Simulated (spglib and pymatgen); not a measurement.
**LaNd$_{3}$ structure problem**

```cif
data_LaNd3
_chemical_formula_sum 'La1 Nd3'
_space_group_name_H-M_alt 'Pm-3m'
_space_group_IT_number 221
_space_group_name_Hall '-P 4 2 3'
_cell_length_a 5.23801
_cell_length_b 5.23801
_cell_length_c 5.23801
_cell_angle_alpha 90.000
_cell_angle_beta 90.000
_cell_angle_gamma 90.000
loop_
_atom_site_label
_atom_site_type_symbol
_atom_site_symmetry_multiplicity
_atom_site_Wyckoff_symbol
_atom_site_fract_x
_atom_site_fract_y
_atom_site_fract_z
_atom_site_occupancy
La1 La 1 a 0.00000 0.00000 0.00000 1
Nd1 Nd 3 c 0.00000 0.50000 0.50000 1
```

Q: List the strongest reflections for neutron radiation (λ = 1.5401 Å).

A: Simulated powder pattern, neutron, λ = 1.5401 Å (kinematic, ideal powder, no thermal factors, coherent scattering alone; the 30 strongest lines at most, above 1 %, up to 2θ = 90°):

```tsv
2θ (°)	I/Imax (%)	hkl
29.50	100	(111)
34.20	57	(200)
49.14	60	(220)
58.36	91	(311)
61.23	28	(222)
72.04	17	(400)
79.70	60	(331)
82.21	58	(420)
```

The structure is the DFT-relaxed one (GGA, GGA+U or r2SCAN) of Materials Project entry mp-1185074. Worked out with spglib and pymatgen to 0.01 Å.
